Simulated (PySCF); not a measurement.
Ligands exchanged one at a time, Ga N(CH3)2-I. Gas-phase values, no solvent. One relaxed conformer stands for each flexible species; it need not be the lowest. Strings in code marks are SMILES.

The T1 excitation (TDA) from two functionals at the same geometries (PBE0-D3(BJ)/def2-SVP), both in PySCF: PBE-D3(BJ)/def2-TZVP and ωB97X-D3(BJ)/def2-TZVP. Excitations are Tamm–Dancoff values on a coarser integration grid. The basis has no diffuse functions, so Rydberg states are missing or too high.

```csv
species,ωB97X-D3(BJ)/def2-TZVP (eV)
0 of 3 N(CH3)2 replaced by I,5.24
"1 of 3 N(CH3)2 replaced by I (`C[N](C)[Ga]([I])[N](C)C` (C–N–Ga–I torsion -16°, I–Ga–N–C torsion 161°))",4.79
2 of 3 N(CH3)2 replaced by I,4.54
3 of 3 N(CH3)2 replaced by I,4.35
```

### Question
What does PBE-D3(BJ)/def2-TZVP give for each?

### Answer

- 0 of 3 N(CH3)2 replaced by I: 3.89
- 1 of 3 N(CH3)2 replaced by I (`C[N](C)[Ga]([I])[N](C)C` (C–N–Ga–I torsion -16°, I–Ga–N–C torsion 161°)): 3.32
- 2 of 3 N(CH3)2 replaced by I: 2.99
- 3 of 3 N(CH3)2 replaced by I: 3.20
Over these rows, drawn at random from the members with no instability flagged (it was tested for open shells, ions and some series alone), PBE minus ωB97X-D3(BJ): mean -1.38 eV, from -1.55 eV to -1.15 eV.
